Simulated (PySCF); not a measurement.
SMILES [SiH2]=[SiH2], PBE0/def2-SVP optimised geometry.

```
6

Si    -1.07     0.00     0.00
Si     1.07     0.00     0.00
H     -1.83     1.28     0.00
H     -1.83    -1.16    -0.55
H      1.83    -1.28     0.00
H      1.83     1.16     0.55
```

Density from PBE0/def2-TZVP (PySCF 2.14.0) at that geometry.

Minimum of the electron density along straight lines between bonded atoms, close to the bond critical point (lines longer than 1.1 times the sum of covalent radii, or with two minima, are not listed):

| bond | length / Å | ρ at the minimum / e bohr⁻³ | ∇²ρ there / e bohr⁻⁵ | position (fraction from the first atom) |
|---|---|---|---|---|
| Si1–H3 | 1.488 | 0.119 | 0.16 | 0.49 |
| Si1–H4 | 1.488 | 0.119 | 0.16 | 0.49 |
| Si2–H5 | 1.488 | 0.119 | 0.16 | 0.49 |
| Si2–H6 | 1.488 | 0.119 | 0.16 | 0.49 |
